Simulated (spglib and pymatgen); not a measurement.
**InRh$_{3}$PbS$_{2}$: a form to analyse**

```cif
data_In3Pb3Rh9S6
_chemical_formula_sum 'In3 Rh9 Pb3 S6'
_space_group_name_H-M_alt 'R-3m :H'
_space_group_IT_number 166
_space_group_name_Hall '-R 3 2"'
_cell_length_a 5.74432
_cell_length_b 5.74432
_cell_length_c 14.01068
_cell_angle_alpha 90.000
_cell_angle_beta 90.000
_cell_angle_gamma 120.000
loop_
_atom_site_label
_atom_site_type_symbol
_atom_site_symmetry_multiplicity
_atom_site_Wyckoff_symbol
_atom_site_fract_x
_atom_site_fract_y
_atom_site_fract_z
_atom_site_occupancy
In1 In 3 a 0.00000 0.00000 0.00000 1
Rh1 Rh 9 e 0.00000 0.50000 0.00000 1
Pb1 Pb 3 b 0.00000 0.00000 0.50000 1
S1 S 6 c 0.00000 0.00000 0.21828 1
```

**Question.** Compute the powder pattern for Co Kα radiation (λ = 1.79026 Å).

**Answer.** Simulated powder pattern, Co Kα, λ = 1.79026 Å (kinematic, ideal powder, no thermal factors, no anomalous dispersion; the 30 strongest lines at most, above 1 %, up to 2θ = 90°):

```csv
2θ (°),d (Å),I/Imax (%),hkl
22.02,4.688,58,(1 0 -1 1)
22.10,4.670,24,(0003)
25.50,4.056,27,(0 1 -1 2)
36.32,2.872,42,(1 1 -2 0)
36.43,2.864,36,(1 0 -1 4)
42.88,2.449,20,(0 2 -2 1)
42.92,2.447,36,(1 1 -2 3)
43.02,2.441,6.5,(0 1 -1 5)
44.90,2.344,100,(2 0 -2 2)
45.08,2.335,37,(0006)
52.38,2.028,89,(0 2 -2 4)
57.41,1.864,9.9,(2 1 -3 1)
57.53,1.860,11,(2 0 -2 5)
57.64,1.857,9.6,(1 0 -1 7)
59.06,1.816,7.1,(1 2 -3 2)
59.21,1.812,10,(1 1 -2 6)
65.34,1.658,7.9,(3 0 -3 0)
65.41,1.657,14,(2 1 -3 4)
65.62,1.652,4.7,(0 1 -1 8)
69.89,1.563,8.9,(3 0 -3 3)+(0 3 -3 3)
69.96,1.561,3.6,(1 2 -3 5)
77.12,1.436,31,(2 2 -4 0)
77.38,1.432,25,(2 0 -2 8)
81.37,1.373,3.9,(1 3 -4 1)
81.40,1.373,3.5,(2 2 -4 3)
81.56,1.370,7.5,(2 1 -3 7)
82.92,1.352,4.3,(3 0 -3 6)+(0 3 -3 6)
83.17,1.349,3.3,(1 0 -1 10)
88.42,1.284,6.7,(1 3 -4 4)
88.61,1.282,4.6,(1 2 -3 8)
```

Coordinates from mp-1077905 of the Materials Project (computed, not measured). Analysis: spglib and pymatgen, 0.01 Å.
